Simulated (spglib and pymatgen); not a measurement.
**TbNi2B2C: a form to analyse**

A powder of TbNi2B2C is tetragonal.

Simulated powder pattern, Cu Kα, λ = 1.54184 Å (kinematic, ideal powder, no thermal factors, no anomalous dispersion; the 18 strongest lines at most, above 1 %, up to 2θ = 90°):

```json
[
 {"2θ (°)": "26.45", "I/Imax (%)": "61"},
 {"2θ (°)": "34.85", "I/Imax (%)": "34"},
 {"2θ (°)": "36.32", "I/Imax (%)": "39"},
 {"2θ (°)": "39.80", "I/Imax (%)": "100"},
 {"2θ (°)": "51.22", "I/Imax (%)": "13"},
 {"2θ (°)": "51.23", "I/Imax (%)": "26"},
 {"2θ (°)": "58.56", "I/Imax (%)": "15"},
 {"2θ (°)": "63.46", "I/Imax (%)": "23"},
 {"2θ (°)": "64.41", "I/Imax (%)": "15"},
 {"2θ (°)": "65.82", "I/Imax (%)": "23"},
 {"2θ (°)": "69.06", "I/Imax (%)": "4.3"},
 {"2θ (°)": "73.58", "I/Imax (%)": "4.1"},
 {"2θ (°)": "75.37", "I/Imax (%)": "8.3"},
 {"2θ (°)": "75.38", "I/Imax (%)": "7.9"},
 {"2θ (°)": "81.50", "I/Imax (%)": "3.0"},
 {"2θ (°)": "85.81", "I/Imax (%)": "9.6"},
 {"2θ (°)": "86.67", "I/Imax (%)": "3.4"},
 {"2θ (°)": "88.81", "I/Imax (%)": "19"}
]
```

### Question
Assign Miller indices and find the cell.

### Answer
Centring I, a = 3.5665 Å, b = 3.5665 Å, c = 10.2979 Å, α = 90.00°, β = 90.00°, γ = 90.00°. Lines: 26.45° (101), 34.85° (004), 36.32° (103), 39.80° (112), 51.22° (105), 51.23° (200), 58.56° (211), 63.46° (204), 64.41° (213), 65.82° (116), 69.06° (107), 73.58° (008), 75.37° (215), 75.38° (220), 81.50° (301), 85.81° (224), 86.67° (303), 88.81° (312). The structure behind the pattern has space group I4/mmm (No. 139); the lines alone need not fix it.

Coordinates from mp-6092 of the Materials Project (computed, not measured). (spglib and pymatgen; tolerance 0.01 Å.)
